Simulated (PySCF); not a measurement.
Gas-phase reaction: (CH3)2NH + 2 HNC = 2 CH2NH + CH3CN

Computed with PySCF (xtb for GFN2) and rigid-rotor harmonic-oscillator thermochemistry at 1 bar. † marks an energy on the PBE0/def2-TZVP geometry and frequencies; other levels use their own. 6-31G* has spherical d functions here. All species are closed-shell singlets. CH2NH: computed as isolated molecules; such fragments, hydroxides, amides, oligomers or adducts are transient or little studied in the gas.

BLYP/def2-TZVP† gives ΔH°(298 K) = -138 kJ.

Problem. What do GFN2-xTB, HF/6-31G*, PBE0/def2-SVP† give?

Solution. GFN2-xTB: -163 kJ; HF/6-31G*: -89 kJ; PBE0/def2-SVP†: -118 kJ. For scale, ΔH°(298 K) is -138 kJ at this level, -100 kJ at ωB97M-V/def2-TZVP†, and runs from -163 to -83 kJ over the 20 levels computed.
